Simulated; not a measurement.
Consider the energy of configuration A over configuration B. The value is E(A) − E(B).

Cell A: a sheet of composition Al18AgH7N18 laid out as a (111) plane of AlN (zinc blende, F-43m), 44 atoms, hexagonal cell of 9.34 Å (75.6 Å²), symmetry P1 within 0.02 Å, 6.4 Å thick under 15 Å of vacuum, in-plane vectors held at the crystal's; planes from bottom to top: H7 | Al9N9 × 2 | Ag, its two faces unlike (dipole correction applied); added, foreign or displaced atoms, above the top plane and below the bottom plane and within the planes: two times NH bound through N to 3 Al at 1.91–1.92 Å; two times NH bound through N to 3 Al at 1.91 Å; N bound to 4 Al at 1.83–2.10 Å; two times NH bound through N to 3 Al at 1.91–1.93 Å; NH bound through N to 3 Al at 1.90–1.92 Å; N bound to 4 Al at 1.83–2.13 Å and others; a model cell; partly filled levels (a metallic host or states in the gap) with PBE; spin state with PBE: net moment 0.2 μB a cell, k-point mesh 3×3×1.
```
CELL_PARAMETERS angstrom
      9.34049     0.00000     0.00000
     -4.67025     8.08911     0.00000
      0.00000     0.00000    21.66000
ATOMIC_POSITIONS crystal
  N  0.00042 0.99700 0.41154
  Al 0.11221 0.22084 0.43970
  N  0.11392 0.22008 0.52470
  Al 0.98616 0.00646 0.56353
  N  0.99839 0.33259 0.41333
  Al 0.11102 0.55738 0.44151
  N  0.11208 0.55918 0.52688
  Al 0.01791 0.33744 0.56575
  N  0.99771 0.66914 0.41551
  Al 0.10419 0.88670 0.45011
  N  0.09901 0.88709 0.53998
  Al 0.00150 0.66180 0.56709
  N  0.32965 0.99601 0.44165
  Al 0.44111 0.22256 0.44726
  N  0.43972 0.22877 0.54044
  Al 0.33143 0.99859 0.53857
  N  0.33285 0.32746 0.40823
  Al 0.44352 0.55356 0.43338
  N  0.44307 0.55393 0.51727
  Al 0.33004 0.34788 0.56279
  N  0.33349 0.67151 0.41070
  Al 0.44662 0.88651 0.44962
  N  0.45378 0.88639 0.53931
  Al 0.33226 0.65342 0.56247
  N  0.66497 0.00099 0.41558
  Al 0.78037 0.22075 0.44845
  N  0.78698 0.22061 0.53757
  Al 0.68525 0.99392 0.56771
  N  0.66644 0.33242 0.43864
  Al 0.77675 0.55822 0.44598
  N  0.78183 0.56648 0.53492
  Al 0.66952 0.33617 0.53701
  N  0.66850 0.66409 0.40683
  Al 0.77574 0.88489 0.43806
  N  0.77534 0.88057 0.52273
  Al 0.65330 0.66479 0.56071
  H  0.01113 0.99030 0.36443
  H  0.98706 0.32861 0.36596
  H  0.99676 0.67989 0.36820
  H  0.33482 0.31145 0.36131
  H  0.33405 0.69105 0.36388
  H  0.65501 0.00926 0.36852
  H  0.68084 0.65957 0.35974
  Ag 0.44770 0.56589 0.65410
```

Cell B: a slab of AlN (zinc blende, F-43m) cut along (111), 44 atoms, hexagonal cell of 9.34 Å (75.6 Å²), symmetry P1 within 0.02 Å, 6.5 Å thick under 15 Å of vacuum, in-plane vectors held at the crystal's; planes from bottom to top: H7 | Al9N9 × 2 | Ag, its two faces unlike (dipole correction applied); added, foreign or displaced atoms, above the top plane and below the bottom plane and within the planes: two times NH bound through N to 3 Al at 1.90–1.93 Å; NH bound through N to 3 Al at 1.91–1.96 Å; AlN bound through N to 3 Al at 1.85–1.88 Å; NH bound through N to 3 Al at 1.90–1.95 Å; N bound to 4 Al at 1.83–1.94 Å; NH bound through N to 3 Al at 1.91–1.95 Å and others; spin state with PBE: run without spin, k-point mesh 3×3×1.
```xyz
44
Lattice="9.3405 0.0000 0.0000 -4.6702 8.0891 0.0000 0.0000 0.0000 21.5906" Properties=species:S:1:pos:R:3 pbc="T T T"
N      0.0491    -0.0296     9.0048
Al     0.0136     1.7661     9.6915
N      0.0138     1.7884    11.5581
Al    -0.1950    -0.0078    12.2573
N     -1.5542     2.6401     9.0093
Al    -1.5676     4.4906     9.4945
N     -1.5578     4.5484    11.3287
Al    -1.5598     2.7988    12.2427
N     -3.1155     5.4211     8.8913
Al    -3.1602     7.1079     9.8362
N     -3.2205     7.1136    11.8163
Al    -3.1555     5.1916    12.1933
N      3.1049    -0.0600     9.7059
Al     3.1823     1.8145     9.7426
N      3.1050     1.8861    11.7568
Al     3.1075    -0.0079    11.7317
N      1.5700     2.6063     8.9728
Al     1.5710     4.4599     9.3795
N      1.5618     4.5136    11.2075
Al     1.4996     2.8815    12.2490
N     -0.0074     5.4188     8.8831
Al     0.0389     7.1245     9.8252
N      0.1057     7.1068    11.8100
Al     0.0424     5.1822    12.1679
N      6.1780    -0.0330     9.0094
Al     6.1423     1.8008     9.6572
N      6.2296     1.7840    11.5633
Al     6.4214    -0.0038    12.2355
N      4.6486     2.6056     8.9878
Al     4.6669     4.3821     9.3772
N      4.6735     4.5512    11.2288
Al     4.7303     2.8790    12.1876
N      3.1171     5.3662     8.6964
Al     3.1090     7.1420     9.4278
N      3.1121     7.1373    11.2706
Al     3.1168     5.3512    11.8993
H      0.2557    -0.0063     7.9976
H     -1.5863     2.5440     7.9847
H     -3.0834     5.6249     7.8847
H      1.6627     2.4235     7.9653
H     -0.0541     5.6489     7.8824
H      5.9406     0.0426     8.0110
H      3.1344     5.3607     7.6666
Ag     3.0962     4.2353    14.1558
```

All numbers come from an electronic-structure code, plane waves with PAW, the program's default PAW set, cutoff 420 eV, 500 eV for r2SCAN. The structures are at rest with PBE, within the held lattices; other levels are single points on them. HSE06 runs on coarser k-point meshes, mended by the PBE difference between the two meshes. Some cells are metallic or hold partly filled levels, where a hybrid on a coarse mesh is less sure. Neutral cells; Fermi-Dirac smearing of at most 0.05 eV in the solids, energies taken to zero width. The lattices are those relaxed with PBE or held as stated, so at other levels the solids can be strained, which adds to the spread. Larger cells are relaxed from a start prepared with the learned potential CHGNet, on a coarser mesh till forces fall under 0.03 eV/Å, which some starts already meet. A dispersion term (D3(BJ), or D4 for r2SCAN) was computed beside these levels and is taken off wherever the name lacks it. The PAW files were made for PBE and serve at the other functionals too. Space groups of crystals are read within 0.01 Å. Static lattices, no vibrational contributions. Cells are local rest points, mostly with their start's symmetry. No search over spin orders was made beyond those shown. No correction for cell size. The state moves with the level: A has a net moment of 0.0 μB with r2SCAN and 0.2 μB with PBE. The state moves with the level: A has a net moment of 0.4 μB with HSE06 and 0.2 μB with PBE.

### Question
Give the value at the level r2SCAN.

### Answer
-0.32 eV for A less B, so A lies lower.

### Question
How does the value move with the functional?

### Answer
```json
[
 {"Level": "PBE", "value (eV)": "-0.07", "less r2SCAN": "0.25"},
 {"Level": "HSE06", "value (eV)": "-0.27", "less r2SCAN": "0.05"}
]
```

The levels shown span 0.25 eV, from r2SCAN (-0.32) to PBE (-0.07).
